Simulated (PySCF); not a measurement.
Ligand exchange on a metal centre used in film growth or etching (Zr Cl-OH). Isolated molecules, 0 K electronic values unless said otherwise. One relaxed conformer stands for each flexible species; it need not be the lowest.

All values below come from PBE-D3(BJ)/def2-TZVP // PBE-D3(BJ)/def2-SVP (PySCF). 

| species | coordination number | HOMO (eV) |
|---|---|---|
| 0 of 4 Cl replaced by OH | 4 | -8.34 |
| 1 of 4 Cl replaced by OH ([Zr(Cl)3(OH)]) | 4 | … |
| 3 of 4 Cl replaced by OH ([Zr(Cl)(OH)3]) | 4 | -7.10 |
| 4 of 4 Cl replaced by OH | … | -6.77 |

Task: Some entries are withheld; supply them.

Result: 
- 1 of 4 Cl replaced by OH ([Zr(Cl)3(OH)]), HOMO (eV): -7.92
- 4 of 4 Cl replaced by OH, coordination number: 4
